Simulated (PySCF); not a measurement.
Gas-phase reaction: BF₃.H₂O → BOF + F₂ + H₂

Computed with PySCF (xtb for GFN2) and rigid-rotor harmonic-oscillator thermochemistry at 1 bar. † marks an energy on the PBE0/def2-TZVP geometry and frequencies; other levels use their own. CCSD(T) freezes the core. All species are closed-shell singlets. B3LYP is the form with VWN-RPA correlation. Adducts (BF₃.H₂O) have no counterpoise correction, and HF, PBE, BLYP, B3LYP and PBE0 lack dispersion. BF₃.H₂O: computed as isolated molecules; such fragments, hydroxides, amides, oligomers or adducts are transient or little studied in the gas. CCSD(T) isn't extrapolated to the basis-set limit.

```csv
level,"ΔH°(298 K), kJ"
B3LYP/def2-TZVP†,789
BLYP/def2-TZVP†,730
CCSD(T)/def2-SVP†,[?]
CCSD(T)/def2-TZVPP†,829
GFN2-xTB,[?]
PBE/def2-SVP,804
PBE/def2-TZVP†,771
PBE0/def2-TZVP,827
r2SCAN/def2-TZVP†,821
ωB97M-V/def2-TZVP†,[?]
ωB97X-V/def2-TZVP†,[?]
```

Q: Complete the blanks.

A: 
- CCSD(T)/def2-SVP†, ΔH°(298 K), kJ: 824
- GFN2-xTB, ΔH°(298 K), kJ: 609
- ωB97M-V/def2-TZVP†, ΔH°(298 K), kJ: 826
- ωB97X-V/def2-TZVP†, ΔH°(298 K), kJ: 822
